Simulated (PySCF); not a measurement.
Gas-phase reaction: 2 Ag + C3H5 (allyl) = 2 AgH + 3 CH

Energies from PySCF (xtb for GFN2), thermal terms from the rigid-rotor harmonic-oscillator model, ideal gas at 1 bar. S°(298 K) at PBE0/def2-TZVP differs from the NASA 1993 table for C3H5 (allyl) (-17 J/mol/K); whether the harmonic model or the table's entry is off was not settled. † marks an energy on the PBE0/def2-TZVP geometry and frequencies; other levels use their own. Open shells (unrestricted): Ag (multiplicity 2), C3H5 (allyl) (multiplicity 2), CH (multiplicity 2, electronic degeneracy 4); the rest are closed-shell singlets. GFN2 has no spin-polarisation term. Spin-orbit splitting is ignored; it lowers the true energy and changes the entropy of CH. Ag: scalar-relativistic def2 core potential, no spin-orbit coupling. The harmonic model lacks anharmonicity and excited electronic states, which grow with temperature; levels with a mode under 35 cm⁻¹ are left out. Warning, spin contamination: CH (BLYP/def2-TZVP†, PBE/def2-SVP, PBE0/def2-QZVP†, PBE0/def2-SVP†, r2SCAN/def2-TZVP†, LDA/def2-TZVP†, ωB97M-V/def2-TZVP†).

| level | ΔE electronic, kJ | ΔH°(298 K), kJ | ΔS°(298 K), J/K | ΔG°(1000 K), kJ |
|---|---|---|---|---|
| BLYP/def2-TZVP† | 1649 | 1566 | 354 | 1202 |
| GFN2-xTB | 1444 | 1360 | 351 | 998 |
| PBE/def2-SVP | 1784 | 1705 | 354 | 1342 |
| PBE0/def2-QZVP† | 1750 | 1667 | 354 | 1303 |
| PBE0/def2-SVP† | 1793 | 1710 | 354 | 1346 |
| r2SCAN/def2-TZVP† | 1720 | 1637 | 354 | 1273 |
| LDA/def2-TZVP† | 1911 | 1829 | 354 | 1464 |
| ωB97M-V/def2-TZVP† | 1677 | 1594 | 354 | 1229 |
ΔH° is lowest at GFN2-xTB and highest at LDA/def2-TZVP†. No reference value is set beside these.
